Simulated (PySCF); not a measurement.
Gas-phase reaction: 2 SiCl2 + CH2Cl = 2 SiHCl + CCl3

Energies from PySCF (xtb for GFN2), thermal terms from the rigid-rotor harmonic-oscillator model, ideal gas at 1 bar. † marks an energy on the PBE0/def2-TZVP geometry and frequencies; other levels use their own. MP2 and CCSD(T) freeze the core. 6-31G* has spherical d functions here. Open shells (unrestricted): CH2Cl (multiplicity 2), CCl3 (multiplicity 2); the rest are closed-shell singlets. GFN2 has no spin-polarisation term. B3LYP is the form with VWN-RPA correlation. CH2Cl, SiHCl: computed as isolated molecules; such fragments, hydroxides, amides, oligomers or adducts are transient or little studied in the gas. MP2 isn't extrapolated to the basis-set limit. CCSD(T) isn't extrapolated to the basis-set limit. Warning, point group unlike the PBE0 one: CH2Cl (B3LYP/6-31G*).

| level | ΔH°(298 K), kJ |
|---|---|
| B3LYP/6-31G* | 394 |
| CCSD(T)/def2-TZVPP† | ? |
| GFN2-xTB | 242 |
| MP2/def2-SVP† | 396 |
| r2SCAN/def2-TZVP† | ? |

**Question.** Complete the blanks.

**Answer.** 
- CCSD(T)/def2-TZVPP†, ΔH°(298 K), kJ: 400
- r2SCAN/def2-TZVP†, ΔH°(298 K), kJ: 411
